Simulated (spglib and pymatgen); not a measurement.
A powder of Nd(MnCo$_{2}$)$_{4}$ is tetragonal.

Simulated powder pattern, Fe Kα, λ = 1.93735 Å (kinematic, ideal powder, no thermal factors, no anomalous dispersion; the 18 strongest lines at most, above 1 %, up to 2θ = 90°):

```
2θ (°)  I/Imax (%)
------  ----------
38.96           39
42.48           15
47.73           43
50.55           19
54.54           63
55.41          100
57.97           63
58.16           11
61.63           12
62.44           14
64.82           26
68.10          7.6
71.48          5.4
80.62          8.6
80.78          7.0
81.50           10
83.66          9.8
83.82           10
```

Problem. Assign Miller indices and find the cell.

Solution. Centring I, a = 8.4564 Å, b = 8.4564 Å, c = 4.5372 Å, α = 90.00°, β = 90.00°, γ = 90.00°. Lines: 38.96° (211), 42.48° (310), 47.73° (301), 50.55° (002), 54.54° (400), 55.41° (321), 57.97° (202), 58.16° (330), 61.63° (420), 62.44° (411), 64.82° (222), 68.10° (312), 71.48° (510), 80.62° (332), 80.78° (440), 81.50° (521), 83.66° (422), 83.82° (530). The structure behind the pattern has space group I4/mmm (No. 139); the lines alone need not fix it.

The structure is the DFT-relaxed one (GGA, GGA+U or r2SCAN) of Materials Project entry mp-1104681. (spglib and pymatgen; tolerance 0.01 Å.)
